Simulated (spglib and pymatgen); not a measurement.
Simulated powder pattern, Fe Kα, λ = 1.93735 Å (kinematic, ideal powder, no thermal factors, no anomalous dispersion; the 14 strongest lines at most, above 1 %, up to 2θ = 90°):

```json
[
 {"2θ (°)": "26.83", "I/Imax (%)": "5.7"},
 {"2θ (°)": "28.78", "I/Imax (%)": "1.5"},
 {"2θ (°)": "34.00", "I/Imax (%)": "2.0"},
 {"2θ (°)": "41.42", "I/Imax (%)": "100"},
 {"2θ (°)": "47.39", "I/Imax (%)": "72"},
 {"2θ (°)": "50.28", "I/Imax (%)": "3.8"},
 {"2θ (°)": "60.22", "I/Imax (%)": "2.2"},
 {"2θ (°)": "64.52", "I/Imax (%)": "7.1"},
 {"2θ (°)": "64.73", "I/Imax (%)": "29"},
 {"2θ (°)": "71.18", "I/Imax (%)": "2.4"},
 {"2θ (°)": "83.29", "I/Imax (%)": "2.3"},
 {"2θ (°)": "83.85", "I/Imax (%)": "22"},
 {"2θ (°)": "84.04", "I/Imax (%)": "29"},
 {"2θ (°)": "88.23", "I/Imax (%)": "14"}
]
```

Which structure gives this pattern?
A. YbSnHg, P6₃mc (No. 186), a = b = 4.8728 Å, c = 7.7066 Å, α = β = 90.00°, γ = 120.00°
B. YbAgSn, P-6m2 (No. 187), a = b = 4.8207 Å, c = 10.8890 Å, α = β = 90.00°, γ = 120.00°
C. YbAgBi, P6₃mc (No. 186), a = b = 4.8781 Å, c = 7.8213 Å, α = β = 90.00°, γ = 120.00°
D. YbSnPd, P-62m (No. 189), a = b = 7.7917 Å, c = 3.7675 Å, α = β = 90.00°, γ = 120.00°

B, YbAgSn, P-6m2 (No. 187), a = b = 4.8207 Å, c = 10.8890 Å, α = β = 90.00°, γ = 120.00°

Other candidates: YbAgBi, DFT-relaxed, Materials Project mp-1071555; YbSnPd, DFT-relaxed, Materials Project mp-4106; YbSnHg, DFT-relaxed, Materials Project mp-1077226.

Structure: Materials Project mp-11069, relaxed with DFT. (spglib and pymatgen; tolerance 0.01 Å.)
